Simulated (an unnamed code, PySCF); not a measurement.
This triplet is an excited state, 2.06 eV above the relaxed singlet at the level B3LYP-D3(BJ)/def2-TZVP (PySCF).

Level of theory: B3LYP-D3(BJ)/def2-TZVP in the unnamed code. No frequencies were computed at this level.

Input for the unnamed code:
```yaml
crystal:
  periodic: [false, false, false]
  atoms:
    - { symbol: C, position_ang: [1.243849, -0.167204, -0.016495] }
    - { symbol: C, position_ang: [-0.027487, 0.003728, 0.000353] }
    - { symbol: H, position_ang: [-0.484704, 0.998736, 0.024445] }
    - { symbol: H, position_ang: [-0.731659, -0.835261, -0.008303] }
basis:
  gaussian: { orbitals: def2-tzvp }
hamiltonian:
  xc: b3lyp
  dispersion: d3bj
relax:
  max_steps: 150
magnetization:
  spin_polarized: true
  initial_magnetization: 2
```

Output:

```
Functional definition: B3LYP
448 factors; their error is unknown
mean field evaluation 1: about -2096.3721 eV, gradient 3.3e1 eV
mean field evaluation 2: about -2092.1353 eV, gradient 4.1e1 eV
mean field evaluation 4: about -2101.2115 eV, gradient 2.2e0 eV
mean field evaluation 8: about -2101.2465 eV, gradient 5.1e-2 eV
mean field evaluation 16: about -2101.2458 eV, gradient 3.1e-5 eV
mean field -2101.24580034 eV, -77.2193588868 hartree, gradient 3.2e-5 eV, S^2 2.027798; 2 other end points of the search recorded, 0 dependent functions left out
reference -2101.24599202 eV, -77.2193659312 hartree; 8, 6 occupied and 66, 68 virtual orbitals, 448 factors
relax step   1: F+E_penalty+E_count = -2101.31569962 eV  Δ(F+E_penalty+E_count) = +0.000e0 eV  max|allowed force component| = 1.684e0 eV/Å  Δτ_max = 0.0000 Å  (55 SCF iters, accepted)
these checks for a lower state are left out or cut short: starts, cluster_reference, orbital_swaps, neighbouring_geometries, increment
448 factors; their error is unknown
mean field evaluation 32: about -2101.2638 eV, gradient 1.7e-5 eV
mean field -2101.26384404 eV, -77.2200219805 hartree, gradient 1.7e-5 eV, S^2 2.030128; 0 other end points of the search recorded, 0 dependent functions left out
reference -2101.26403488 eV, -77.2200289938 hartree; 8, 6 occupied and 66, 68 virtual orbitals, 448 factors
relax step   2: F+E_penalty+E_count = -2101.33370012 eV  Δ(F+E_penalty+E_count) = -1.800e-2 eV  max|allowed force component| = 5.966e-1 eV/Å  Δτ_max = 0.0109 Å  (42 SCF iters, accepted)
these checks for a lower state are left out or cut short: starts, cluster_reference, orbital_swaps, neighbouring_geometries, increment
448 factors; their error is unknown
mean field -2101.26075565 eV, -77.2199084844 hartree, gradient 2.4e-5 eV, S^2 2.030549; 0 other end points of the search recorded, 0 dependent functions left out
reference -2101.26094678 eV, -77.2199155084 hartree; 8, 6 occupied and 66, 68 virtual orbitals, 448 factors
relax step   3: F+E_penalty+E_count = -2101.33060400 eV  Δ(F+E_penalty+E_count) = +3.096e-3 eV  max|allowed force component| = 2.756e-1 eV/Å  Δτ_max = 0.0333 Å  (41 SCF iters, rejected (line search))
these checks for a lower state are left out or cut short: starts, cluster_reference, orbital_swaps, neighbouring_geometries, increment
448 factors; their error is unknown
mean field -2101.26689015 eV, -77.2201339233 hartree, gradient 1.8e-5 eV, S^2 2.031129; 0 other end points of the search recorded, 0 dependent functions left out
reference -2101.26708039 eV, -77.2201409142 hartree; 8, 6 occupied and 66, 68 virtual orbitals, 448 factors
relax step   4: F+E_penalty+E_count = -2101.33674358 eV  Δ(F+E_penalty+E_count) = -3.043e-3 eV  max|allowed force component| = 3.238e-2 eV/Å  Δτ_max = 0.0086 Å  (40 SCF iters, accepted)
these checks for a lower state are left out or cut short: starts, cluster_reference, orbital_swaps, neighbouring_geometries, increment
448 factors; their error is unknown
mean field -2101.26692301 eV, -77.2201351308 hartree, gradient 1.4e-5 eV, S^2 2.031036; 0 other end points of the search recorded, 0 dependent functions left out
reference -2101.26711323 eV, -77.2201421214 hartree; 8, 6 occupied and 66, 68 virtual orbitals, 448 factors
relax step   5: F+E_penalty+E_count = -2101.33678042 eV  Δ(F+E_penalty+E_count) = -3.684e-5 eV  max|allowed force component| = 4.667e-3 eV/Å  Δτ_max = 0.0013 Å  (28 SCF iters, accepted)
448 factors; their error is unknown
mean field evaluation 64: about -2101.2665 eV, gradient 1.7e-1 eV
mean field -2101.26692301 eV, -77.2201351308 hartree, gradient 1.4e-5 eV, S^2 2.031036; 3 other end points of the search recorded, 0 dependent functions left out
reference -2101.26711323 eV, -77.2201421214 hartree; 8, 6 occupied and 66, 68 virtual orbitals, 448 factors
Total energy: -2101.33697064 eV, -77.2227093337 hartree
Atom 0 at     1.253510    -0.168494    -0.016525 Å, force    -0.000429     0.000054    -0.000018 eV/Å
Atom 1 at    -0.043726     0.005877     0.000567 Å, force     0.004546    -0.000635     0.000019 eV/Å
Atom 2 at    -0.480418     1.005709     0.024485 Å, force    -0.001480     0.004667     0.000078 eV/Å
Atom 3 at    -0.729367    -0.843093    -0.008527 Å, force    -0.002637    -0.004086    -0.000078 eV/Å
Dipole moment:    -0.135056     0.018154     0.001781 e Å
```

Cost: very roughly 4 core-seconds.
